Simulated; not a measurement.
Input (BHLYP/def2-TZVPD):

Input for the program:
```yaml
crystal:
  periodic: [false, false, false]
  atoms:
    - {symbol: Si, position_ang: [-0.33090018, -0.00113587, 0.04276490]}
    - {symbol: F, position_ang: [-0.93079708, 1.41535415, -0.28043517]}
    - {symbol: F, position_ang: [-1.00348290, -1.05636039, -0.90850385]}
    - {symbol: F, position_ang: [-0.69092882, -0.36800522, 1.52821595]}
    - {symbol: Cl, position_ang: [1.66232245, 0.00570619, -0.21483535]}
basis:
  gaussian:
    orbitals: def2-TZVPD
hamiltonian:
  xc: {name: BHLYP}
output: {forces: true}
```

End of the output:

```
integrals: 0.15 GiB planned
1298 factors; their error is unknown
0.28 GiB of the device are held for the grids
1.19 GiB of device memory are held for the factors and their scratch space
mean field: 1.00 GiB planned
mean field evaluation 1: about -28556.2754 eV, gradient 5.0e1 eV
mean field evaluation 2: about -28555.4352 eV, gradient 5.8e1 eV
mean field evaluation 4: about -28559.5676 eV, gradient 7.2e-1 eV
mean field evaluation 8: about -28559.6969 eV, gradient 7.7e-3 eV
mean field -28559.69689715 eV, -1049.5495025123 hartree, gradient 4.9e-5 eV, S^2 0.000000; 0 other end points of the search recorded, 0 dependent functions left out
the calculation of the forces begins
reference -28559.69708878 eV, -1049.5495095546 hartree; 29, 29 occupied and 180, 180 virtual orbitals, 1298 factors
Total energy: -28559.69708878 eV, -1049.5495095546 hartree
Atom 0 at    -0.330900    -0.001136     0.042765 Å, force    -0.398037    -0.001380     0.051495 eV/Å
Atom 1 at    -0.930797     1.415354    -0.280435 Å, force     0.283296    -0.702707     0.162194 eV/Å
Atom 2 at    -1.003483    -1.056360    -0.908504 Å, force     0.319352     0.523390     0.473748 eV/Å
Atom 3 at    -0.690929    -0.368005     1.528216 Å, force     0.164283     0.181958    -0.735095 eV/Å
Atom 4 at     1.662322     0.005706    -0.214835 Å, force    -0.368894    -0.001262     0.047657 eV/Å
Dipole moment:     0.146679     0.000503    -0.018956 e Å
```
